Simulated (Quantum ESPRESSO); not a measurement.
**Quantum ESPRESSO run on AlV₂C (P6_3/mmc, 8 atoms in the cell): self-consistent single point**

Method of the run: PBE, SSSP 1.1.2 efficiency (PBE) pseudopotentials (plane waves; Quantum ESPRESSO).

This input was run:

```fortran
&CONTROL
  calculation = 'scf'
  prefix = 'pwscf'
  outdir = './out'
  pseudo_dir = './'
  tprnfor = .true.
  tstress = .true.
/
&SYSTEM
  ibrav = 4
  celldm(1) = 5.4644129965
  celldm(3) = 4.538308420973
  nat = 8
  ntyp = 3
  ecutwfc = 50
  ecutrho = 400
  occupations = 'smearing'
  smearing = 'gaussian'
  degauss = 0.0147
/
&ELECTRONS
  conv_thr = 1.0d-10
  mixing_beta = 0.7
/
ATOMIC_SPECIES
Al    26.9815  Al.pbe-n-kjpaw_psl.1.0.0.UPF
V     50.9415  v_pbe_v1.4.uspp.F.UPF
C     12.0110  C.pbe-n-kjpaw_psl.1.0.0.UPF
ATOMIC_POSITIONS {alat}
Al    0.0000000000    0.5773502692    1.1345771052
Al    0.5000000000    0.2886751346    3.4037313157
V     0.0000000000    0.5773502692    2.6611732919
V     0.5000000000    0.2886751346    1.8771351291
V     0.5000000000    0.2886751346    0.3920190814
V     0.0000000000    0.5773502692    4.1462893396
C     0.0000000000    0.0000000000    0.0000000000
C     0.0000000000    0.0000000000    2.2691542105
K_POINTS {automatic}
7 7 2  0 0 0
```

Log, with long lists cut:

```
     file Al.pbe-n-kjpaw_psl.1.0.0.UPF: wavefunction(s)  3S 3P renormalized
     file C.pbe-n-kjpaw_psl.1.0.0.UPF: wavefunction(s)  2S 2P renormalized
     G-vector sticks info
     --------------------
     sticks:   dense  smooth     PW     G-vecs:    dense   smooth      PW
     Sum         823     421    121                86635    30735    5125

     bravais-lattice index     =            4
     lattice parameter (alat)  =       5.4644  a.u.
     unit-cell volume          =     641.2911 (a.u.)^3
     number of atoms/cell      =            8
     number of atomic types    =            3
     number of electrons       =        66.00
     number of Kohn-Sham states=           40
     kinetic-energy cutoff     =      50.0000  Ry
     charge density cutoff     =     400.0000  Ry
     scf convergence threshold =      1.0E-10
     mixing beta               =       0.7000
     number of iterations used =            8  plain     mixing
     Exchange-correlation= SLA  PW   PBX  PBC
                           (   1   4   3   4   0   0   0)

     crystal axes: (cart. coord. in units of alat)
               a(1) = (   1.000000   0.000000   0.000000 )
               a(2) = (  -0.500000   0.866025   0.000000 )
               a(3) = (   0.000000   0.000000   4.538308 )

     reciprocal axes: (cart. coord. in units 2 pi/alat)
               b(1) = (  1.000000  0.577350 -0.000000 )
               b(2) = (  0.000000  1.154701  0.000000 )
               b(3) = (  0.000000 -0.000000  0.220346 )

     ./Al.pbe-n-kjpaw_psl.1.0.0.UPF
     Pseudo is Projector augmented-wave + core cor, Zval =  3.0
     Shape of augmentation charge: PSQ
     Using radial grid of 1135 points,  6 beta functions with:
     Q(r) pseudized with 0 coefficients

     ./v_pbe_v1.4.uspp.F.UPF
     Pseudo is Ultrasoft + core correction, Zval = 13.0
     Using radial grid of  853 points,  6 beta functions with:
     Q(r) pseudized with  8 coefficients,  rinner =    1.100   1.100   1.100
                                                       1.100   1.100

     ./C.pbe-n-kjpaw_psl.1.0.0.UPF
     Pseudo is Projector augmented-wave + core cor, Zval =  4.0
     Shape of augmentation charge: PSQ
     Using radial grid of 1073 points,  4 beta functions with:
     Q(r) pseudized with 0 coefficients

     atomic species   valence    mass     pseudopotential
     Al                3.00    26.98150     Al( 1.00)
     V                13.00    50.94150     V ( 1.00)
     C                 4.00    12.01100     C ( 1.00)

     24 Sym. Ops., with inversion, found (12 have fractional translation)

   Cartesian axes

     site n.     atom                  positions (alat units)
         1        Al     tau(   1) = (   0.0000000   0.5773503   1.1345771  )
         2        Al     tau(   2) = (   0.5000000   0.2886751   3.4037313  )
         3        V      tau(   3) = (   0.0000000   0.5773503   2.6611733  )
         4        V      tau(   4) = (   0.5000000   0.2886751   1.8771351  )
         5        V      tau(   5) = (   0.5000000   0.2886751   0.3920191  )
         6        V      tau(   6) = (   0.0000000   0.5773503   4.1462893  )
         7        C      tau(   7) = (   0.0000000   0.0000000   0.0000000  )
         8        C      tau(   8) = (   0.0000000   0.0000000   2.2691542  )

     number of k points=    16  Gaussian smearing, width (Ry)=  0.0147
                       cart. coord. in units 2pi/alat
        k(    1) = (   0.0000000   0.0000000   0.0000000), wk =   0.0204082
        k(    2) = (   0.0000000   0.0000000  -0.1101732), wk =   0.0204082
        k(    3) = (   0.0000000   0.1649572   0.0000000), wk =   0.1224490
   [... 13 lines left out ...]

     Dense  grid:    86635 G-vectors     FFT dimensions: (  36,  36, 160)

     Smooth grid:    30735 G-vectors     FFT dimensions: (  25,  25, 120)

     Initial potential from superposition of free atoms

     starting charge      65.9904, renormalised to      66.0000

     negative rho (up, down):  2.532E-03 0.000E+00

     Self-consistent Calculation

     iteration #  1     ecut=    50.00 Ry     beta= 0.70
     Davidson diagonalization with overlap
     ethr =  1.00E-02,  avg # of iterations =  2.0

     negative rho (up, down):  3.857E-03 0.000E+00

     total energy              =    -695.06473667 Ry
     estimated scf accuracy    <       2.29798672 Ry

     iteration #  2     ecut=    50.00 Ry     beta= 0.70
     Davidson diagonalization with overlap
     ethr =  3.48E-03,  avg # of iterations =  5.5

     negative rho (up, down):  3.194E-03 0.000E+00

     total energy              =    -694.41644699 Ry
     estimated scf accuracy    <      13.40410369 Ry

     iteration #  3     ecut=    50.00 Ry     beta= 0.70
     Davidson diagonalization with overlap
     ethr =  3.48E-03,  avg # of iterations =  4.4

     negative rho (up, down):  3.017E-03 0.000E+00

     total energy              =    -696.41687025 Ry
     estimated scf accuracy    <       0.46234222 Ry

   [... 14 blocks of this kind left out ...]

     iteration # 18     ecut=    50.00 Ry     beta= 0.70
     Davidson diagonalization with overlap
     ethr =  4.21E-13,  avg # of iterations =  1.5

     negative rho (up, down):  3.425E-03 0.000E+00

     total energy              =    -696.50189562 Ry
     estimated scf accuracy    <          2.3E-10 Ry

     iteration # 19     ecut=    50.00 Ry     beta= 0.70
     Davidson diagonalization with overlap
     ethr =  3.44E-13,  avg # of iterations =  2.8

     negative rho (up, down):  3.425E-03 0.000E+00

     End of self-consistent calculation

          k = 0.0000 0.0000 0.0000 (  3871 PWs)   bands (ev):

   -50.4856 -50.4856 -50.4298 -50.4298 -24.5304 -24.5281 -24.2063 -24.2039
   -24.1492 -24.1492 -24.1491 -24.1491 -24.1125 -24.1125 -24.1124 -24.1124
     1.2707   1.3626   4.8296   5.4328   7.3210   8.3672  10.7240  10.7240
    10.7269  10.7269  10.8850  11.8026  12.8962  13.2361  13.6502  13.6502
    13.6659  13.6659  14.4841  14.4841  14.5231  14.5231  15.2358  15.2359

          k = 0.0000 0.0000-0.1102 (  3812 PWs)   bands (ev):

   -50.4856 -50.4856 -50.4298 -50.4298 -24.5292 -24.5292 -24.2051 -24.2051
   -24.1491 -24.1491 -24.1491 -24.1491 -24.1125 -24.1125 -24.1125 -24.1125
     1.3153   1.3153   5.0923   5.0923   7.8478   7.8478  10.7254  10.7254
    10.7254  10.7254  11.3459  11.3459  13.1004  13.1004  13.6581  13.6581
    13.6581  13.6581  14.5030  14.5030  14.5030  14.5030  15.2622  15.2622

   [... 14 blocks of this kind left out ...]

     the Fermi energy is    13.8946 ev

!    total energy              =    -696.50189562 Ry
     estimated scf accuracy    <          3.7E-12 Ry
     smearing contrib. (-TS)   =      -0.00911116 Ry
     internal energy E=F+TS    =    -696.49278447 Ry

     The total energy is F=E-TS. E is the sum of the following terms:
     one-electron contribution =    -375.83510910 Ry
     hartree contribution      =     217.01199543 Ry
     xc contribution           =     -93.19052732 Ry
     ewald contribution        =    -362.74298153 Ry
     one-center paw contrib.   =     -81.73616194 Ry

     convergence has been achieved in  19 iterations

     negative rho (up, down):  3.425E-03 0.000E+00

     Forces acting on atoms (cartesian axes, Ry/au):

     atom    1 type  1   force =     0.00000000   -0.00000000   -0.00000000
     atom    2 type  1   force =     0.00000000   -0.00000000    0.00000000
     atom    3 type  2   force =     0.00000000   -0.00000000   -0.01143448
     atom    4 type  2   force =    -0.00000000    0.00000000    0.01143448
     atom    5 type  2   force =     0.00000000    0.00000000   -0.01143448
     atom    6 type  2   force =     0.00000000   -0.00000000    0.01143448
     atom    7 type  3   force =    -0.00000000   -0.00000000   -0.00000000
     atom    8 type  3   force =     0.00000000    0.00000000    0.00000000

     Total force =     0.022869     Total SCF correction =     0.000004

     negative rho (up, down):  3.425E-03 0.000E+00
          total   stress  (Ry/bohr**3)                   (kbar)     P=       12.55
   0.00011657   0.00000000   0.00000000           17.15        0.00        0.00
   0.00000000   0.00011657   0.00000000            0.00       17.15        0.00
   0.00000000  -0.00000000   0.00002277            0.00       -0.00        3.35

   JOB DONE.
```

The run converged in 19 iterations.

The starting cell comes from a database of computed structures (which also holds hypothetical and non-ambient phases and stackings), without a prior relaxation at this level. Its lattice was rescaled by a random factor within 2.5 % of one. Spin polarisation is off.

Cost on one core of a shared machine: roughly 70 s.
